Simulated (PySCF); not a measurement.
Computed shifts of a molecule C4H8Si, PySCF with HF/pcSseg-1, GIAO, gas phase, atoms alike by connectivity averaged where their shifts nearly agree, in ppm (number of nuclei): ²⁹Si: -31.6 (1). ¹³C: 147.9 (2), 143.2 (2). ¹H: 6.58 (4), 6.46 (2), 4.51 (2). References: ²⁹Si against TMS (σ = 393.8 ppm); ¹³C against TMS (σ = 192.6 ppm); ¹H against TMS (σ = 31.99 ppm), references at their B3LYP-D3(BJ)/def2-TZVP geometries, non-relativistic. The structure is a stationary point at B3LYP-D3(BJ)/def2-SVP. The values are those of a single conformer.

Problem. Pick the molecule that these values belong to.
(A) C#CC[SiH2]C
(B) C=C[SiH2]C=C
(C) CC#C[SiH2]C
(D) CC1=C[SiH2]C1

Solution. B, C=C[SiH2]C=C
